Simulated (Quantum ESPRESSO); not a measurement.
# Electric field gradients in Sr2H2IBr (changed cell)

```xyz
6
Lattice="4.2306 0.0000 0.0000 0.0000 4.2306 0.0000 0.0000 0.0000 8.4949" Properties=species:S:1:pos:R:3 pbc="T T T"
Sr     0.0000     2.1153     1.2533
Sr     2.1153     0.0000     7.0480
H      2.1153     2.1153    -0.0450
H      0.0000     0.0000    -0.0450
Br     0.0000     2.1153     5.8815
I      2.1153     0.0000     2.8970
```
The cell was made here from a computed Materials Project entry: one of 2 I replaced by Br, cell and atoms relaxed (PBE without dispersion, pw.x of a modified build of Quantum ESPRESSO, symmetry kept). The parent is SrHI in P4/nmm; whether this form has been observed was not checked. The swapped cell is a model, not a known phase. Stability against distortions was not tested. The layers lie 3.0 Å apart; this gap hangs on dispersion, and neither it nor the stacking was checked against the measured crystal.

Computed: field gradients by a PBE PAW density (pw.x of Quantum ESPRESSO, JTH datasets) with the all-electron reconstruction of Petrilli and co-workers, 30 Ha, k-mesh 5×5×3 through Γ.

```
site            site symmetry  Vzz (10²¹ V/m²)   η_Q       ∣C_Q∣ (MHz)
--------------  -------------  ---------------  ----  ----------------
Sr1 (atom 1)              4mm             3.08  0.00       22.7 (⁸⁷Sr)
Sr2 (atom 2)              4mm             3.32  0.00       24.5 (⁸⁷Sr)
H (atoms 3, 4)            2mm        under 0.2     –  under 0.013 (²H)
Br (atom 5)               4mm            -5.86  0.00       44.3 (⁷⁹Br)
I (atom 6)                4mm             1.22  0.00       20.5 (¹²⁷I)
```

Quadrupole moments taken as inputs (sizes, barn, from the tables of PySCF and pymatgen): ⁸⁷Sr 0.305, ²H 0.00286, ⁷⁹Br 0.313, ¹²⁷I 0.696.

Principal values are ordered |Vxx| ≤ |Vyy| ≤ |Vzz|, η = (Vxx − Vyy)/Vzz, and C_Q = eQVzz/h is given by its size. Cores are frozen. Against all-electron runs on small test molecules, this scheme's |Vzz| missed by −5 % on Br. Sr, I had no test against all-electron runs. Spin–orbit coupling is left out, a limit on I.
